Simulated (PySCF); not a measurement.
Gas-phase reaction: (CH₃)₃SiH + 6 SiH₃ → 2 Si₂H₅ + 3 CH₃SiH₃

Method: PySCF energies (xtb for GFN2) plus ideal-gas RRHO corrections (1 bar). † marks an energy on the PBE0/def2-TZVP geometry and frequencies; other levels use their own. MP2 freezes the core. 6-31G* has spherical d functions here. Open shells (unrestricted): SiH₃ (multiplicity 2), Si₂H₅ (multiplicity 2); the rest are closed-shell singlets. GFN2 has no spin-polarisation term. B3LYP is the form with VWN-RPA correlation. Si₂H₅: computed as isolated molecules; such fragments, hydroxides, amides, oligomers or adducts are transient or little studied in the gas. MP2 isn't extrapolated to the basis-set limit; its ΔH°(298 K) is -599.5 kJ in def2-SVP and -633.5 kJ in def2-TZVPP. The harmonic model lacks anharmonicity and excited electronic states, which grow with temperature; levels with a mode under 35 cm⁻¹ are left out. Internal rotation in (CH₃)₃SiH, Si₂H₅, CH₃SiH₃ is treated as a harmonic vibration of one conformer, which makes the entropy rough.

```json
[
 {"level": "B3LYP/6-31G*", "ΔE electronic, kJ": "-647", "ΔH°(298 K), kJ": "-618", "ΔS°(298 K), J/K": "-284", "ΔG°(800 K), kJ": "-392"},
 {"level": "B3LYP/def2-TZVP†", "ΔE electronic, kJ": "-644", "ΔH°(298 K), kJ": "-616", "ΔS°(298 K), J/K": "-283", "ΔG°(800 K), kJ": "-391"},
 {"level": "BLYP/def2-TZVP†", "ΔE electronic, kJ": "-627", "ΔH°(298 K), kJ": "-599", "ΔS°(298 K), J/K": "-283", "ΔG°(800 K), kJ": "-374"},
 {"level": "GFN2-xTB", "ΔE electronic, kJ": "-687", "ΔH°(298 K), kJ": "-672", "ΔS°(298 K), J/K": "-288", "ΔG°(800 K), kJ": "-443"},
 {"level": "HF/def2-TZVP†", "ΔE electronic, kJ": "-501", "ΔH°(298 K), kJ": "-473", "ΔS°(298 K), J/K": "-283", "ΔG°(800 K), kJ": "-248"},
 {"level": "MP2/def2-SVP†", "ΔE electronic, kJ": "-628", "ΔH°(298 K), kJ": "-599", "ΔS°(298 K), J/K": "-283", "ΔG°(800 K), kJ": "-375"},
 {"level": "PBE0/def2-SVP†", "ΔE electronic, kJ": "-658", "ΔH°(298 K), kJ": "-630", "ΔS°(298 K), J/K": "-283", "ΔG°(800 K), kJ": "-405"},
 {"level": "ωB97M-V/def2-TZVP†", "ΔE electronic, kJ": "-694", "ΔH°(298 K), kJ": "-666", "ΔS°(298 K), J/K": "-283", "ΔG°(800 K), kJ": "-441"}
]
```
ΔH° is lowest at GFN2-xTB and highest at HF/def2-TZVP†. No reference value is set beside these.
